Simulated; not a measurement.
C$_{2}$H$_{2}$ (SMILES [C]=C), singlet, geometry from GFN2-xTB. Base run: HF/3-21G run with an electronic-structure code.

Here is a job for the program.
Input for the program:
```yaml
crystal:
  periodic: [false, false, false]
  atoms:
    - {symbol: C, position_ang: [-0.42358987, 0.04211197, 0.18653528]}
    - {symbol: C, position_ang: [0.74588654, -0.07415368, -0.32846431]}
    - {symbol: H, position_ang: [-0.65829888, 0.73527653, 0.98225098]}
    - {symbol: H, position_ang: [-1.27548111, -0.54302623, -0.13067682]}
basis:
  gaussian:
    orbitals: 3-21G.json
hamiltonian:
  xc: hf
```
The basis file holds 3-21G in the JSON format of the Basis Set Exchange.

Variants of this job, named by their change:

```tsv
change	ΔE vs base (eV)
base	0.00
symmetry_tolerance_ang = 0.01	0.00
occupation = up:A1:5 B2:2 down:A1:5 B2:2	9.66
occupation = up:A1:6 B1:1 down:A1:6 B1:1	33.30
occupation = up:A1:4 B1:2 B2:1 down:A1:4 B1:2 B2:1	16.68
occupation = up:A1:6 B2:1 down:A1:6 B2:1	25.96
occupation = up:A1:5 B1:1 B2:1 down:A1:5 B1:1 B2:1	0.00
```
